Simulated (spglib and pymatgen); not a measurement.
# PrEuCuS3 in Pnma

```cif
data_Cu4Eu4Pr4S12
_chemical_formula_sum 'Pr4 Eu4 Cu4 S12'
_space_group_name_H-M_alt 'Pnma'
_space_group_IT_number 62
_space_group_name_Hall '-P 2ac 2n'
_cell_length_a 11.12851
_cell_length_b 4.07214
_cell_length_c 11.50267
_cell_angle_alpha 90.000
_cell_angle_beta 90.000
_cell_angle_gamma 90.000
loop_
_atom_site_label
_atom_site_type_symbol
_atom_site_symmetry_multiplicity
_atom_site_Wyckoff_symbol
_atom_site_fract_x
_atom_site_fract_y
_atom_site_fract_z
_atom_site_occupancy
Pr1 Pr 4 c 0.48810 0.25000 0.31663 1
Eu1 Eu 4 c 0.18250 0.75000 0.49457 1
Cu1 Cu 4 c 0.24443 0.25000 0.71384 1
S1 S 4 c 0.22220 0.25000 0.30805 1
S2 S 4 c 0.11644 0.75000 0.05702 1
S3 S 4 c 0.05013 0.25000 0.63716 1
```

Describe the stacking of atomic layers parallel to (011) and the surface mesh of an ideal cut.

Surface mesh 11.129 Å × 12.202 Å, angle 90.0°, area 135.79 Å². The stacking repeats (up to a lateral shift) every 3.839 Å. Layers (atoms within 0.1 Å grouped), per mesh:

```csv
layer,height (Å),atoms,gap to next (Å)
1,0.02,Pr2 S2,0.48
2,0.50,S2 Pr2,0.74
3,1.24,Eu2,0.20
4,1.43,S2,0.31
5,1.74,S2,0.29
6,2.04,Cu2,0.28
7,2.31,Cu2,0.29
8,2.61,S2,0.31
9,2.92,S2,0.20
10,3.11,Eu2,0.74
```

Coordinates from mp-1191152 of the Materials Project (computed, not measured). Analysis: spglib and pymatgen, 0.01 Å.
